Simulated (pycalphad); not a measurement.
An equivalent pycalphad script:

```python
from pycalphad import Database, equilibrium, calculate, variables as v
import numpy as np
db = Database('COST507.tdb')
comps = ['TA', 'TI', 'VA']
phases = ['BCC_A2', 'HCP_A3', 'LIQUID']
eq = equilibrium(db, comps, phases, {v.X('TI'): 0.332, v.T: np.arange(3500, 499, -75), v.P: 101325, v.N: 1}, output=['HM', 'SM'])
```

All values are pycalphad results on the COST 507 light-alloy database (1999) (1 atm), not direct measurements. These are 1990s assessments: newer ones move some temperatures and phases. Phase fractions are per mole of atoms. Diffusion is slow at the low end, where real alloys seldom reach equilibrium.

Results at three of the temperatures:

```
T = 2975.00 K, P = 101325 Pa, N = 1 mol of atoms
G = -249532 J/mol, H = 117773 J/mol, S = 123.46 J/(mol K)  (SER reference)
chemical potentials (J/mol): Ta -245137, Ti -258375
phase             fraction      x(Ta)      x(Ti)
LIQUID              1.0000     0.6680     0.3320
```

```
T = 725.00 K, P = 101325 Pa, N = 1 mol of atoms
G = -33985 J/mol, H = 14099 J/mol, S = 66.32 J/(mol K)  (SER reference)
chemical potentials (J/mol): Ta -36832, Ti -28256
phase             fraction      x(Ta)      x(Ti)
BCC_A2              0.8473     0.7845     0.2155
HCP_A3              0.1527     0.0219     0.9781
```

```
T = 500.00 K, P = 101325 Pa, N = 1 mol of atoms
G = -20557 J/mol, H = 5864 J/mol, S = 52.84 J/(mol K)  (SER reference)
chemical potentials (J/mol): Ta -22393, Ti -16864
phase             fraction      x(Ta)      x(Ti)
BCC_A2              0.7030     0.9480     0.0520
HCP_A3              0.2970     0.0053     0.9947
```

Changes of the phase set, refined by bisection:

```tsv
T (K)	phases above	phases below
2764.5	LIQUID	BCC_A2 + LIQUID
2529.9	BCC_A2 + LIQUID	BCC_A2
809.1	BCC_A2	BCC_A2 + HCP_A3
```

BCC_A2 is bcc; HCP_A3 is hcp.
